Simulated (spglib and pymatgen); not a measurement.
## TmIn5Rh in P4/mmm

Space group P4/mmm (No. 123); a = 4.6235 Å, b = 4.6235 Å, c = 7.3787 Å, α = 90.00°, β = 90.00°, γ = 90.00°

```csv
atom,site,symmetry,x,y,z
Tm,1a,4/mmm,0.0000,0.0000,0.0000
In,4i,2mm.,0.0000,0.5000,0.2991
In,1c,4/mmm,0.5000,0.5000,0.0000
Rh,1b,4/mmm,0.0000,0.0000,0.5000
```

Problem. List all atoms of the conventional cell.

Solution. 7 atoms, in fractional coordinates:

```csv
atom,x,y,z
Tm,0.0000,0.0000,0.0000
In,0.0000,0.5000,0.2991
In,0.0000,0.5000,0.7009
In,0.5000,0.0000,0.2991
In,0.5000,0.0000,0.7009
In,0.5000,0.5000,0.0000
Rh,0.0000,0.0000,0.5000
```

The structure is the DFT-relaxed one (GGA, GGA+U or r2SCAN) of Materials Project entry mp-1206161. By spglib and pymatgen, symprec 0.01 Å.
